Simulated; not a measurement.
# Y2NOF MXene bilayer (like faces together) in a perpendicular field, part 2 of 4

Aim: how the Y2NOF MXene bilayer (like faces together) screens a field along its normal, and what the field does to its bands. A positive field points along +c.

Plane-wave DFT, PBE-D3(BJ), built-in PAW (the session's first sound run).

So far, gap on the k-mesh (eV): step 2 (relaxation) 3.26.

## (3) Atoms held, field 0

A sawtooth potential applies the field, turning back in the middle of the vacuum. With the dipole correction the typed value is the field outside the slab. The induced dipole is small, so the SCF threshold is tight.

The cell differs from the one that the last finished run ended in (c 57.429 → 29.410 Å).

File input.yaml:

```yaml
crystal:
  lattice:
    - [3.5405521912, 0.0, 0.0]
    - [-1.7702760956, 3.066208141, 0.0]
    - [0.0, 0.0, 29.4099425899]
  atoms:
    - { symbol: F, position: [0.3333333333, 0.6666666667, 0.3060189585] }
    - { symbol: "Y", position: [0.6666666667, 0.3333333333, 0.3470411986] }
    - { symbol: "N", position: [0.0, 0.0, 0.3843884348] }
    - { symbol: "Y", position: [0.3333333333, 0.6666666667, 0.4430414837] }
    - { symbol: O, position: [0.6666666667, 0.3333333333, 0.4659490937] }
    - { symbol: F, position: [0.6666666667, 0.3333333333, 0.6939810415] }
    - { symbol: "Y", position: [0.0, 0.0, 0.6529499999] }
    - { symbol: "N", position: [0.3333333333, 0.6666666667, 0.615597616] }
    - { symbol: "Y", position: [0.6666666667, 0.3333333333, 0.5571531885] }
    - { symbol: O, position: [0.0, 0.0, 0.5342725879] }
kpoints:
  mp_grid: { grid: [18, 18, 1] }
  band_path:
    path: [[0, 0, 0], [0.5, 0, 0], [0.33333333, 0.33333333, 0], [0, 0, 0]]
    npoints: 16
hamiltonian:
  xc: pbe
  dispersion: d3bj
scf:
  occupations: { method: fermi_dirac, width: 0.02585 }
  convergence: { dr2_threshold: 1.0e-10 }
efield:
  axis: 3
  dipole_correction: true
  ramp_position: 0.97
  ramp_width: 0.06
  amplitude: 0
output:
  dos: { projected: true, e_range: [-6, 5] }
  bader: true
  write_potential: true
  write_density: true
  volumetric_format: npy
  elf: true
```

Launch:

```sh
> dft run input.yaml --threads 4 --pin off --max-ram 6144MiB --backend cpu --events-out ev --progress --plain --runs-dir out
```

Numbers of over 12 decimals in the logs are rounded to 6 here.

What it wrote:

```text
[...]
Crystal: 10 atoms, lattice volume = 319.276 Å³
Basis set: ecut = 420 eV, 6165 PW (Γ)
Bands: 50, of which v1, the nominal top of the filled ones, is band 40 counted from 1 (39 counted from 0)
Symmetry: 6 space group operations
[...]
k-points: 37 of 324 (time reversal used)
[...]
SCF iter   1: F=—  HF=-18934.253378 eV  |F-HF|=—  |Δ(HF+E_count)|=         —  Δρ=2.00e-3  dr2=1.00e-1  ethr=1.77e-3  p=0.013 e·Å  D=7.27e-3 V/Å  ΔV_dip=-0.21 eV  dr2_dipole=9.68e-3  V_vac-E_F(+/−)=3.85/4.07 eV  ⟨swp⟩=8.1  Hψ=8595  notcnv=0  defer=10
efield: sawtooth ramp at fractional position 0.9700 (set: `efield.ramp_position`, or a place that a band, a saddle search or an elastic batch's reference lends), width 0.0600; the density the first Hamiltonian is built on has a dipole p = 0.013 e·Å; the dipole correction subtracts the counter field D = 7.27e-3 V/Å, which shifts the + side's vacuum level by -0.21 eV against the − side's; the planar-averaged density in the ramp window peaks in size at 4.8e-6 e/Å³
[...]
SCF iter   2: F=—  HF=-18934.237842 eV  |F-HF|=—  |Δ(HF+E_count)|=   1.55e-2  Δρ=1.63e-3  dr2=1.34e-2  ethr=1.25e-4  p=-0.032 e·Å  D=-1.83e-2 V/Å  ΔV_dip=0.54 eV  dr2_dipole=1.14e-4  V_vac-E_F(+/−)=4.00/3.46 eV  ⟨swp⟩=3.8  Hψ=3145  notcnv=0  defer=125
[...]
SCF iter  12: F=-18934.236023 eV  HF=-18934.236023 eV  |F-HF|=1.67e-10  |Δ(HF+E_count)|=  4.37e-11  Δρ=8.38e-8  dr2=1.77e-11  ethr=1.00e-12  p=-0.036 e·Å  D=-2.03e-2 V/Å  ΔV_dip=0.60 eV  dr2_dipole=2.48e-13  V_vac-E_F(+/−)=4.09/3.49 eV  ⟨swp⟩=2.9  Hψ=3591  notcnv=0
SCF 1 converged in 12 iterations: F = -18934.236023 eV  dr2 = 1.77e-11
[...]
NSCF: frozen V_eff on 49 k-points
efield: sawtooth ramp at fractional position 0.9700 (kept from the solve that this one continues, or follows in the run), width 0.0600; the density the first Hamiltonian is built on has a dipole p = -0.036 e·Å; the dipole correction subtracts the counter field D = -2.03e-2 V/Å, which shifts the + side's vacuum level by +0.60 eV against the − side's; the planar-averaged density in the ramp window peaks in size at 1.4e-6 e/Å³
[...]
SCF converged after 12 iterations
Free energy (F): -18934.236023 eV
[...]
Internal energy: -18934.236023 eV  (E = F + TS)
E sigma→0 (E₀):  -18934.236023 eV
Fermi energy:    2.892891 eV
Dipole field:    D = -0.020319 V/Å  (p = -0.035851 e·Å, saw-weighted, corrected)
Work function:   Φ+ = 4.0852 eV   Φ− = 3.4876 eV
Levels:          The Fermi level and band energies are counted from a zero that moves with the ramp; work functions are not
[...]
--- Band table (eV; the first three rows and the last of 37) ---
  k-point 0: bands = [... 36 lower, 0.5889, 1.1021, 1.1800, 1.1800, 4.6778, 5.3114, 5.5633, 5.5633, ... 6 higher]
  k-point 1: bands = [... 36 lower, 0.5804, 1.0937, 1.1357, 1.1714, 4.7345, 5.3648, 5.5162, 5.5995, ... 6 higher]
  k-point 2: bands = [... 36 lower, 0.5577, 0.9719, 1.1328, 1.1484, 4.8393, 5.4334, 5.4744, 5.7075, ... 6 higher]
  k-point 36: bands = [... 36 lower, 0.2711, 0.5654, 0.7991, 1.2464, 5.4178, 5.4705, 5.5755, 6.0033, ... 6 higher]
--- Bader charges: 10 sites ---
  site symbol  charge [e]  shift [e]
     0      F     -0.8318     0.0001
     1      Y      2.0367     0.0002
     2      N     -1.8752     0.0001
     3      Y      2.0570     0.0002
     4      O     -1.3735     0.0002
     5      F     -0.8318     0.0001
     6      Y      2.0368     0.0002
     7      N     -1.8776     0.0001
     8      Y      2.0399     0.0002
     9      O     -1.3805     0.0002
  estimated error of the sums over rays = 6.2e-4 e
```

Wall time 36 s (4 threads of Intel Xeon Platinum 8488C (Sapphire Rapids), shared host); peak memory 1.1 GiB.

This step gave:

```
dipole along the normal            : -0.03585 e·Å
gap along the path                 : 3.263 eV
smallest direct gap along the path : 3.424 eV
step between the vacuum levels     : 0.5976 eV
ionisation energy, upper face      : 5.732 eV
electron affinity, upper face      : 2.468 eV
ionisation energy, lower face      : 5.134 eV
gap, the smaller of path and mesh  : 3.263 eV
```

Running mean over a fixed 2.8 Å (it still follows the layers) of the planar mean; the ramp of the sawtooth is left out. Electron's electrostatic potential energy less the Fermi level against z:

z (Å), electron's electrostatic potential energy less the Fermi level (eV) and a bar from the least value:
```
        4       3.49 #############################
        5       3.49 #############################
        6       3.48 #############################
        7       3.30 ############################
        8       0.56 ######################
        9      -4.85 ##########
       10      -9.02 
       11      -8.12 ##
       12      -8.08 ##
       13      -7.78 ###
       14      -5.95 #######
       15      -5.30 #########
       16      -6.69 #####
       17      -7.96 ##
       18      -7.32 ####
       19      -8.45 #
       20      -6.40 ######
       21      -0.72 ###################
       22       3.18 ############################
       23       4.06 ##############################
       24       4.08 ##############################
       25       4.09 ##############################
       26       4.09 ##############################
```

The density of states has structure finer than the step of the table below, so its rows give means over 0.25 eV, whole bins alone (the curve runs from -6 to 3.57 eV). Peaks (eV: height): -5.830: 14.0, -3.350: 15.4, -3.300: 20.6, -2.440: 19.4, -2.390: 35.3, -1.890: 15.8, -1.700: 19.9.

Density of states against energy, zero at the Fermi level of the run, which the smearing sets inside the gap; means over each step:

energy (eV), density of states (states/eV a cell) and a bar:
```
    -5.75        3.6 #######
    -5.50        0.0 
    -5.25        0.0 
    -5.00        3.4 #######
    -4.75        6.0 ############
    -4.50        7.2 ##############
    -4.25        3.8 #######
    -4.00        6.1 ############
    -3.75        2.9 ######
    -3.50        5.0 ##########
    -3.25        9.2 ##################
    -3.00        7.3 ##############
    -2.75        3.5 #######
    -2.50       15.3 ##############################
    -2.25        7.2 ##############
    -2.00        4.7 #########
    -1.75       11.3 ######################
    -1.50        0.0 
    -1.25        0.0 
    -1.00        0.0 
    -0.75        0.0 
    -0.50        0.0 
    -0.25        0.0 
     0.00        0.0 
     0.25        0.0 
     0.50        0.0 
     0.75        0.0 
     1.00        0.0 
     1.25        0.0 
     1.50        0.1 
     1.75        3.3 ######
     2.00        3.6 #######
     2.25        3.1 ######
     2.50        6.7 #############
     2.75        5.3 ##########
     3.00        5.0 ##########
     3.25        6.1 ############
```

Projected DOS per atom over height of the atomic layer and energy from the Fermi level. Layers: F Y N Y O O Y N Y F from below.

Ten even steps from '0' (0.0 states/eV) to '9' (5.4 states/eV), each cell a mean:
```
0201001030
0201000010
0201001030
0300000000
0100000000
0000000000
0000000000
0000000000
0000000000
0000000000
0000000000
0000000000
0000020920
0190210200
0020121200
0131241000
0000120000
0000331000
0001421000
0001310000
0000000000
0000000006
```
Columns: height of the atomic layer (Å) from 9 to 20.4 (not evenly spaced); rows upwards: energy from the Fermi level (eV) from -5.96 to 3.49.

The electronic bands at the labelled points (eV, zero at the Fermi level of the run, which the smearing sets inside the gap):

```csv
point,band 37,band 38,band 39,band 40,band 41,band 42,band 43,band 44
Γ,-2.30,-1.79,-1.71,-1.71,1.78,2.42,2.67,2.67
halfway,-2.40,-2.23,-1.81,-1.72,1.81,2.41,2.72,3.18
M,-2.44,-2.39,-1.88,-1.81,1.62,2.24,3.41,3.69
halfway,-2.53,-2.37,-1.97,-1.71,1.87,2.48,3.14,3.34
K,-2.62,-2.33,-2.09,-1.65,2.52,2.58,2.68,3.11
halfway,-2.37,-2.27,-1.90,-1.67,2.09,2.31,2.70,3.00
Γ,-2.30,-1.79,-1.71,-1.71,1.78,2.42,2.67,2.67
```

ELF in the ca plane at fractional y = 0.333, with atoms of Y and O and F within 0.2 Å of it. It is the smooth field of the valence electrons, not physical close to the nuclei.

Ten even steps from '0' (0.00) to '9' (0.86), each cell a mean:
```
00000000000000000000004764122101467510025751
00000000000000000000059999500026999840389996
00000000000000000000179669810148846961697598
00000000000000000000169889710137978950598898
00000000000000000000027997211014799730169984
00000000000000000012101332243101134200112321
00000000000000000124531014775113310003653102
00000000000000000135541025885124410014775212
00000000000000000123310012564111111102331101
```
Columns run along c (16.0 Å, from fractional 0.05 to 0.60 of the cell), rows up along a (3.5 Å). Atoms in or near the plane, at fractional coordinates: Y at (0.35, 0.67), O at (0.47, 0.67), Y at (0.56, 0.67).

Valence density in the ca plane at fractional y = 0.333, with atoms of Y and O and F within 0.2 Å of it. It is the smooth field of the valence electrons, not physical close to the nuclei.

Values in e/Å³, 5 rows by 16 columns, each cell a mean:
```
0.0 0.0 0.0 0.0 0.0 0.0 0.2 1.5 0.6 0.1 0.6 1.0 0.2 1.4 0.8 0.1
0.0 0.0 0.0 0.0 0.0 0.0 0.4 3.3 1.4 0.1 2.1 4.0 0.3 3.0 1.9 0.1
0.0 0.0 0.0 0.0 0.0 0.0 0.2 1.7 0.6 0.1 0.7 1.2 0.2 1.5 0.9 0.1
0.0 0.0 0.0 0.0 0.0 0.0 0.1 0.2 0.3 0.2 0.3 0.1 0.1 0.3 0.2 0.3
0.0 0.0 0.0 0.0 0.0 0.0 0.2 0.2 0.3 0.2 0.3 0.1 0.1 0.2 0.1 0.3
```
Columns run along c (16.0 Å, from fractional 0.09 to 0.64 of the cell), rows up along a (3.5 Å). Atoms in or near the plane, at fractional coordinates: Y at (0.35, 0.67), O at (0.47, 0.67), Y at (0.56, 0.67).

Electrostatic potential energy in the ca plane at fractional y = 0.333, with atoms of Y and O and F within 0.2 Å of it. With pseudopotentials it is smooth inside the atoms' cores, unlike the true potential.

Values in eV, 5 rows by 16 columns, each cell a mean:
```
-17 -26   1   3  -8   4 -11 -28  -1   3   0  -5   7   7   7   7
-35 -47  -3   3 -38  -5 -26 -49  -8   4  -8 -34   6   7   7   7
-18 -28   1   3  -9   3 -12 -30  -1   3   0  -7   7   7   7   7
  1   1   4  -3  -2   5   4   1   4  -1  -4   4   6   7   7   7
  2   1   4  -3  -3   5   4   2   4  -1  -4   4   6   7   7   7
```
Columns run along c (16.0 Å, from fractional 0.31 to 0.86 of the cell; values clipped at the 3rd and 97th percentile), rows up along a (3.5 Å). Atoms in or near the plane, at fractional coordinates: Y at (0.35, 0.67), O at (0.47, 0.67), F at (0.69, 0.67), Y at (0.56, 0.67).

The gap is 3.26 eV, with the valence edge 5.73 eV and the conduction edge 2.47 eV under the upper vacuum level.

## (4) Atoms held, field 0.1 V/Å

Changes to input.yaml since step 3:

```diff
@@ -32,6 +32,4 @@
   ramp_width: 0.06
-  amplitude: 0
+  amplitude: 0.1
 output:
-  dos: { projected: true, e_range: [-6, 5] }
-  bader: true
   write_potential: true
@@ -39,2 +37 @@
   volumetric_format: npy
-  elf: true
```

What it wrote:

```text
[...]
Crystal: 10 atoms, lattice volume = 319.276 Å³
Basis set: ecut = 420 eV, 6165 PW (Γ)
Bands: 50, of which v1, the nominal top of the filled ones, is band 40 counted from 1 (39 counted from 0)
Symmetry: 6 space group operations
[...]
k-points: 37 of 324 (time reversal used)
[...]
k-point 0: bands = [... 36 lower, 0.5117, 1.1368, 1.2570, 1.2570, 4.5063, 5.4774, 5.4832, 5.4832, ... 6 higher]
  k-point 1: bands = [... 36 lower, 0.5033, 1.1338, 1.2088, 1.2482, 4.5643, 5.4328, 5.5196, 5.5285, ... 6 higher]
  k-point 2: bands = [... 36 lower, 0.4812, 1.0331, 1.1871, 1.2247, 4.6833, 5.3501, 5.5902, 5.6281, ... 6 higher]
  k-point 36: bands = [... 36 lower, 0.3360, 0.5074, 0.8728, 1.3029, 5.3483, 5.4680, 5.4874, 5.9802, ... 6 higher]
[key lines of the parts left out:]
SCF converged after 15 iterations
Free energy (F): -18934.235376 eV
Fermi energy:    2.885585 eV
Dipole field:    D = 0.012997 V/Å  (p = 0.022932 e·Å, saw-weighted, corrected)
```

It took 24 s on 4 threads; peak memory 1.1 GiB; 94 s of CPU time.

The dipole is 0.0229 e·Å, 0.0588 e·Å from its value without field, and the gap 3.130 eV.

## (5) Atoms held, field -0.1 V/Å

Changes to input.yaml since step 4:

```diff
@@ -32,3 +32,3 @@
   ramp_width: 0.06
-  amplitude: 0.1
+  amplitude: -0.1
 output:
```

What it wrote:

```text
[...]
Crystal: 10 atoms, lattice volume = 319.276 Å³
Basis set: ecut = 420 eV, 6165 PW (Γ)
Bands: 50, of which v1, the nominal top of the filled ones, is band 40 counted from 1 (39 counted from 0)
Symmetry: 6 space group operations
[...]
k-points: 37 of 324 (time reversal used)
[...]
k-point 0: bands = [... 36 lower, 0.6658, 1.0720, 1.1025, 1.1025, 4.8350, 5.1334, 5.6421, 5.6421, ... 6 higher]
  k-point 1: bands = [... 36 lower, 0.6570, 1.0417, 1.0788, 1.0941, 4.8901, 5.1883, 5.5968, 5.6781, ... 6 higher]
  k-point 2: bands = [... 36 lower, 0.6338, 0.9088, 1.0716, 1.0854, 4.9797, 5.2972, 5.5437, 5.7854, ... 6 higher]
  k-point 36: bands = [... 36 lower, 0.3156, 0.6244, 0.7248, 1.1907, 5.4595, 5.4840, 5.6620, 6.0324, ... 6 higher]
[key lines of the parts left out:]
SCF converged after 15 iterations
Free energy (F): -18934.242547 eV
Fermi energy:    2.899818 eV
Dipole field:    D = -0.053631 V/Å  (p = -0.094628 e·Å, saw-weighted, corrected)
```

The job ended after 23 s (4 threads; peak memory 1.1 GiB; 88 s of CPU time).

The dipole is -0.0946 e·Å, -0.0588 e·Å from its value without field, and the gap 3.393 eV.

## (6) Single point, field 0.5 V/Å

Changes to input.yaml since step 5:

```diff
@@ -32,3 +32,3 @@
   ramp_width: 0.06
-  amplitude: -0.1
+  amplitude: 0.5
 output:
```

What it wrote:

```text
[...]
Crystal: 10 atoms, lattice volume = 319.276 Å³
Basis set: ecut = 420 eV, 6165 PW (Γ)
Bands: 50, of which v1, the nominal top of the filled ones, is band 40 counted from 1 (39 counted from 0)
Symmetry: 6 space group operations
[...]
k-points: 37 of 324 (time reversal used)
[...]
k-point 0: bands = [... 36 lower, 0.1996, 1.3084, 1.5589, 1.5589, 3.5539, 4.2390, 5.1532, 5.1532, ... 6 higher]
  k-point 1: bands = [... 36 lower, 0.1921, 1.3131, 1.5083, 1.5493, 3.6095, 4.2905, 5.0968, 5.1902, ... 6 higher]
  k-point 2: bands = [... 36 lower, 0.1779, 1.2658, 1.4429, 1.5240, 3.7617, 4.4138, 4.9955, 5.3002, ... 6 higher]
  k-point 36: bands = [... 36 lower, 0.2953, 0.5977, 1.1605, 1.5320, 5.0465, 5.1208, 5.3228, 5.9633, ... 6 higher]
[key lines of the parts left out:]
SCF converged after 16 iterations
Free energy (F): -18934.291622 eV
Fermi energy:    2.604497 eV
Dipole field:    D = 0.146468 V/Å  (p = 0.258433 e·Å, saw-weighted, corrected)
```

The job ended after 26 s (4 threads; peak memory 1 GiB).

The dipole is 0.258 e·Å, 0.294 e·Å from its value without field, and the gap 1.991 eV.

## (7) Atoms held, field -0.3 V/Å

Changes to input.yaml since step 6:

```diff
@@ -32,4 +32,6 @@
   ramp_width: 0.06
-  amplitude: 0.5
+  amplitude: -0.3
 output:
+  dos: { projected: true, e_range: [-6, 5] }
+  bader: true
   write_potential: true
@@ -37 +39,2 @@
   volumetric_format: npy
+  elf: true
```

What it wrote:

```text
[...]
Crystal: 10 atoms, lattice volume = 319.276 Å³
Basis set: ecut = 420 eV, 6165 PW (Γ)
Bands: 50, of which v1, the nominal top of the filled ones, is band 40 counted from 1 (39 counted from 0)
Symmetry: 6 space group operations
[...]
k-points: 37 of 324 (time reversal used)
[...]
--- Bader charges: 10 sites ---
  site symbol  charge [e]  shift [e]
     0      F     -0.8263     0.0001
     1      Y      2.0431     0.0002
     2      N     -1.8769     0.0001
     3      Y      2.0557     0.0002
     4      O     -1.3757     0.0002
     5      F     -0.8373     0.0001
     6      Y      2.0303     0.0002
     7      N     -1.8757     0.0001
     8      Y      2.0404     0.0002
     9      O     -1.3775     0.0002
  estimated error of the sums over rays = 5.9e-4 e
[key lines of the parts left out:]
SCF converged after 16 iterations
Free energy (F): -18934.273229 eV
Fermi energy:    2.907541 eV
Dipole field:    D = -0.120270 V/Å  (p = -0.212208 e·Å, saw-weighted, corrected)
```

Wall time 43 s (4 threads); peak memory 1.1 GiB.

The dipole is -0.212 e·Å, -0.176 e·Å from its value without field, and the gap 3.626 eV.

## (8) Response, atoms held

This step: plane-wave DFT, PBE-D3(BJ), built-in PAW; response to a field along the normal, atoms held.

The dipoles give the slope, and the difference of two potentials shows where the field is screened.

Numbers from this step:

```
equivalent conductor thickness p/(ε₀AE) : 9.798 Å
distance between the outer atoms        : 11.41 Å
```

Table of dipole of the cell by applied field:

```csv
applied field (V/Å),dipole of the cell (e·Å)
-0.300,-0.212
-0.100,-0.0946
0.000,-0.0359
0.100,0.0229
0.500,0.258
```

Local field over the applied field, running mean. From the potentials at -0.1 and 0.1 V/Å; running mean over 2.5 Å. Local field over applied field against z:

```csv
z (Å),local field over applied field
4.5,1.000
5.0,1.000
5.5,0.998
6.0,0.994
6.5,0.982
7.0,0.945
7.5,0.866
8.0,0.758
8.5,0.629
9.0,0.490
9.5,0.354
10.0,0.252
10.5,0.184
11.0,0.154
11.5,0.155
12.0,0.163
12.5,0.181
13.0,0.217
13.5,0.255
14.0,0.280
14.5,0.299
15.0,0.294
15.5,0.271
16.0,0.241
16.5,0.200
17.0,0.169
17.5,0.157
18.0,0.152
18.5,0.157
19.0,0.195
19.5,0.268
20.0,0.377
20.5,0.516
21.0,0.653
21.5,0.779
22.0,0.883
22.5,0.955
23.0,0.985
23.5,0.996
24.0,0.999
24.5,1.000
25.0,1.000
```

The induced electron density oscillates, so the rows of the table below give means over windows of 0.5 Å about each position, cut where the curve ends. Its maxima inside the range that stand out by 2 % of the span (Å: e/Å³ per V/Å): 8.38: 0.00279, 9.12: 0.00179, 10.15: 0.00142, 11.32: 1.5e-4, 12.79: 0.00119, 13.97: -7.6e-4, 15.15: 0.00134, 15.88: 0.00172, 17.50: 0.00138, 18.38: 4.2e-4, 19.85: -7.8e-4, 20.59: -9.3e-4. Its minima: 8.82: 9.3e-4, 9.56: 7.8e-4, 11.03: -3.9e-4, 11.91: -0.00153, 13.53: -0.00166, 14.26: -0.00128, 15.44: 9.9e-4, 16.47: -0.00117, 17.94: -1.3e-4, 19.26: -0.00142, 20.29: -0.00179, 21.03: -0.00279.

Electrons, planar mean, per unit field. The induced electron density by z; means over each step:

```csv
z (Å),induced electron density (e/Å³ per V/Å)
4.5,4.9e-7
5.0,1.7e-6
5.5,6.2e-6
6.0,2.3e-5
6.5,7.8e-5
7.0,2.6e-4
7.5,8.0e-4
8.0,0.00194
8.5,0.00228
9.0,0.00140
9.5,0.00101
10.0,0.00123
10.5,9.6e-4
11.0,-1.3e-4
11.5,-2.1e-4
12.0,-0.00130
12.5,2.8e-4
13.0,8.6e-4
13.5,-0.00115
14.0,-0.00101
14.5,-7.3e-4
15.0,9.3e-4
15.5,0.00116
16.0,8.8e-4
16.5,-9.7e-4
17.0,3.7e-5
17.5,0.00112
18.0,1.1e-4
18.5,3.4e-5
19.0,-0.00112
19.5,-0.00114
20.0,-0.00115
20.5,-0.00135
21.0,-0.00247
21.5,-0.00171
22.0,-6.5e-4
22.5,-2.1e-4
23.0,-6.3e-5
23.5,-1.8e-5
24.0,-5.0e-6
24.5,-1.4e-6
25.0,-3.9e-7
```

The smaller of the gaps on the path and on the k-mesh, counted as 0 under 0.03 eV; in a wide-gap layer a fall can come from a state in the tilted vacuum. Table of gap by applied field:

```csv
applied field (V/Å),gap (eV)
-0.300,3.63
-0.100,3.39
0.000,3.26
0.100,3.13
0.500,1.99
```

By hand: between -0.1 and 0.1 V/Å the dipole changes by 0.1176 e·Å, a slope of 0.5878 e·Å²/V. A perfect conductor of thickness t has p = ε₀AEt, so t = 180.95 × 0.5878 / 10.856 = 9.80 Å (e/ε₀ = 180.95 V·Å, A in Å²).

The induced dipole is that of a conductor 9.80 Å thick.

(Part 2 of 4 ends here.)

[Logs are printed without paths, hosts, clocks, repeated set-up lines and the standing remarks that a program may print on its own settings, such as how far it seeks lower states.]

[Hosts, paths, dates, database ids (printed as entryN), source tags and the programs' standing remarks are cut or masked in the printed files.]

[Maps of the electrostatic potential energy from the program leave out the sawtooth potential of an applied field or a dipole correction, so their vacuum need not be flat; planar profiles and work functions include it.]

[The density of states shown here was stored with 400 of the rows of the run's finer table, so its peaks can read low, often by over a quarter, or be missed, and its means over a window can be off by a tenth or more.]
